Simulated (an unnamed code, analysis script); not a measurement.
## FeNi (Tetrataenite): energy and field at fixed moment, checked by hand

Runs at fixed total moment give both an energy and the field that holds the moment. Check by hand that one is the integral of the other for FeNi (Tetrataenite), and predict a withheld energy.

Program: the unnamed code. Level of theory: PBE, PAW set soft_1. Results are calculated unless marked as measured.

**1. The structure**

The structure is tetragonal, space group P4/mmm (No. 123). Conventional cell: a = 2.533 Å, b = 2.533 Å, c = 3.582 Å, α = 90.00°, β = 90.00°, γ = 90.00°. Fe has 8 Ni at 2.53 Å and 4 Fe at 2.53 Å nearest. Nearest to Ni lie 8 Fe at 2.53 Å and 4 Ni at 2.53 Å. Farther neighbours are not listed.

Structure file:

```cif
data_structure
_symmetry_space_group_name_H-M 'P 1'
_symmetry_Int_Tables_number 1
_cell_length_a 2.5330
_cell_length_b 2.5330
_cell_length_c 3.5820
_cell_angle_alpha 90.000
_cell_angle_beta 90.000
_cell_angle_gamma 90.000
_cell_volume 22.98
loop_
_atom_site_label
_atom_site_type_symbol
_atom_site_fract_x
_atom_site_fract_y
_atom_site_fract_z
_atom_site_occupancy
Fe1 Fe 0.00000 0.00000 0.00000 1
Ni2 Ni 0.50000 0.50000 0.50000 1
```

The cell of this run holds 2 atoms, 2 of them with a starting moment; values «a cell» refer to the cell of the run in question.

**2. One of the runs**

File input.yaml:

```yaml
crystal:
  lattice:
    - [2.533, 0.0, 0.0]
    - [0.0, 2.533, 0.0]
    - [0.0, 0.0, 3.582]
  atoms:
    - { symbol: Fe, position: [0.0, 0.0, 0.0], spin: 0.3493 }
    - { symbol: Ni, position: [0.5, 0.5, 0.5], spin: 0.1247 }
magnetization:
  spin_polarized: true
  initial_magnetization: 0.474
  spin_locking: { lock_magnetization: hard }
kpoints:
  mp_grid: { grid: [15, 15, 11] }
hamiltonian:
  xc: pbe
  pseudopotentials: { kind: paw, paw: { folder: soft_1 } }
scf:
  occupations: { method: fermi_dirac, width: 0.05 }
  max_iter: 120
  convergence: { dr2_threshold: 1.0e-08 }
  lower_state_search: "off"
basis:
  ecutwfc: 420.0
```

Started as:

```console
dft run input.yaml --threads 1 --pin off --max-ram 2560MiB --backend cpu --events-out ev --progress --plain --runs-dir out
```

Numbers of over 12 decimals in the logs are rounded to 6 here.

The log of the run:

```text
Engine: dft, x86_64-unknown-linux-gnu
Pseudopotentials: kind: paw
Pseudopotential: Fe, paw, valence charge 16, recommended cutoff 420 eV (normal), soft_1/Fe.paw
Pseudopotential: Ni, paw, valence charge 18, recommended cutoff 420 eV (normal), soft_1/Ni.paw
Functional definition: PBE
  parameter kappa = 0.804
  parameter beta = 0.066725
  exchange = pbe_x(kappa = kappa, mu = beta*pi^2/3)
[...]
E_nonlocal   = 169.403788
  E_hartree    = 2405.331902
  E_xc         = -223.080249
  E_vxc        = -287.180331  (∫ρ·V_xc dr)
  E_paw        = -3035.351641  (= ΣΔE_a)
  E_vpaw       = -919.018080  (= ΣTr[D̂ρ^β])
  E_aug_tail   = -0.000198  (compensation charges beyond the density's cutoff)
  E_ewald      = -5335.466184
  E_smearing   = -0.039054  (= −TS)
  E_closure    = 0.000000  (closes the sum)
  Σ components = -10319.748817   (vs F -10319.748817, Δ=0.00e0)
[key lines of the parts left out:]
SCF converged after 25 iterations
Magnetization: 0.4740 μB (17.2370 up, 16.7630 down)
Free energy (F): -10319.748817 eV
Fermi energy:    17.509135 (↑ 17.362678, ↓ 17.655591) eV
```

Wall time 49 s (1 thread of Intel Xeon at 2.50GHz (Skylake/Cascade Lake), shared host); peak memory 0.43 GiB.

**3. The table**

The runs differ in the fixed total moment M alone. Energies count from a run without spin. The field is B = (E_F↑ − E_F↓)/2μB.

| M (μB a cell) | E (meV a cell) | B (T) |
| --- | --- | --- |
| 0.474 | -54.57 | -2530 |
| 0.949 | -133.80 | -3200 |
| 1.423 | -229.54 | -3791 |
| 1.898 | ? | -4425 |
| 2.372 | -470.82 | -4848 |
| 2.847 | -596.40 | -3758 |
| 3.321 | -656.29 | 661 |
| 3.796 | -548.62 | 7250 |
| 4.27 | -240.49 | 14614 |

Wanted: E at M = 1.898 μB.

**4. The relation**

Moving δN electrons from the down to the up channel costs (E_F↑ − E_F↓) δN and raises M by 2 μB δN, so dE/dM = (E_F↑ − E_F↓)/2μB = B, and one tesla is 0.05788 meV per μB. Between neighbours the trapezoid rule gives ΔE ≈ ½ (B₁ + B₂) ΔM × 0.05788:

| from M | to M | ΔE by the rule (meV) | ΔE of the runs (meV) |
| --- | --- | --- | --- |
| 0.474 | 0.949 | -78.77 | -79.23 |
| 0.949 | 1.423 | -95.91 | -95.74 |
| 1.423 | 1.898 | -112.95 | ? |
| 1.898 | 2.372 | -127.20 | ? |
| 2.372 | 2.847 | -118.31 | -125.58 |
| 2.847 | 3.321 | -42.49 | -59.88 |
| 3.321 | 3.796 | 108.76 | 107.66 |
| 3.796 | 4.27 | 299.93 | 308.13 |

So E(1.898) ≈ -229.54 + ½ × (-3791 + -4425) × 0.475 × 0.05788 = -342.5 meV.

**5. Where the field vanishes**

B changes sign from negative to positive between 2.847 and 3.321 μB, a minimum of E. Linear interpolation puts B = 0 at M = 2.847 + 3758 × 0.474 / 4420 = 3.25 μB.

**6. Outcome**

```
predicted energy                           : -342 meV
computed energy                            : -343 meV
moment at B = 0, by hand and by a free run : 3.25 and 3.28 μB
```

**Reading.** The rule predicts -342.5 meV, and the run gave -342.7 meV; the trapezoid rule takes B as linear between the points. A free run settled at 3.28 μB, against 3.25 μB by hand. From M = 0, with E = 0 and B = 0, the rule would give -35 meV at the first row against -54.6, so these runs don't join the state without spin smoothly. Among the visible rows the rule misses from 2.847 to 3.321 μB: there B bends sharply or the runs change branch. Only parallel starts were used; spin–orbit coupling and spin fluctuations are left out. Energies are free energies at a smearing of 0.05 eV, and with partly filled levels differences shift, at times strongly, as the smearing goes to zero. In doubt: the program's search for lower states was switched off, so a lower magnetic state than those reached may exist.

[Logs and program files are shortened in this print: banners, set-up blocks, solver, clock and traceback lines can be left out without a mark of their own.]

[Logs are printed without paths, hosts, clocks, repeated set-up lines and the standing remarks that a program may print on its own settings, such as how far it seeks lower states.]

[Hosts, paths, dates, database ids (printed as entryN), source tags and the programs' standing remarks are cut or masked in the printed files.]
